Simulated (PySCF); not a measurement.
Gas-phase reaction: N2H2 + 2 NH3 + 4 SiH3 → 4 H3SiNH2

Method: PySCF energies (xtb for GFN2) plus ideal-gas RRHO corrections (1 bar). † marks an energy on the PBE0/def2-TZVP geometry and frequencies; other levels use their own. MP2 and CCSD(T) freeze the core. 6-31G* has spherical d functions here. Open shells (unrestricted): SiH3 (multiplicity 2); the rest are closed-shell singlets. GFN2 has no spin-polarisation term. B3LYP is the form with VWN-RPA correlation. H3SiNH2: computed as isolated molecules; such fragments, hydroxides, amides, oligomers or adducts are transient or little studied in the gas. MP2 isn't extrapolated to the basis-set limit; its ΔH°(298 K) is -1012.0 kJ in def2-SVP and -1102.2 kJ in def2-TZVPP. CCSD(T) isn't extrapolated to the basis-set limit; its ΔH°(298 K) is -966.7 kJ in def2-SVP and -1055.6 kJ in def2-TZVPP. The harmonic model lacks anharmonicity and excited electronic states, which grow with temperature; levels with a mode under 35 cm⁻¹ are left out. Internal rotation in H3SiNH2 is treated as a harmonic vibration of one conformer, which makes the entropy rough.

```tsv
level	ΔE electronic, kJ	ΔH°(298 K), kJ	ΔS°(298 K), J/K	ΔG°(2500 K), kJ
B3LYP/6-31G*	-1013	-979	-420	-27
BLYP/def2-TZVP†	-1006	-974	-414	-41
CCSD(T)/def2-TZVPP†	-1088	-1056	-414	-123
GFN2-xTB	-1253	-1229	-427	-267
HF/6-31G*	-913	-882	-416	59
MP2/def2-SVP†	-1044	-1012	-414	-79
MP2/def2-TZVPP†	-1135	-1102	-414	-169
PBE0/def2-QZVP†	-1073	-1041	-414	-108
LDA/def2-TZVP†	-1187	-1154	-414	-222
ωB97M-V/def2-TZVP†	-1139	-1106	-414	-174
ωB97X-V/def2-TZVP†	-1132	-1100	-414	-167
```
ΔH° is lowest at GFN2-xTB and highest at HF/6-31G*. No reference value is set beside these.
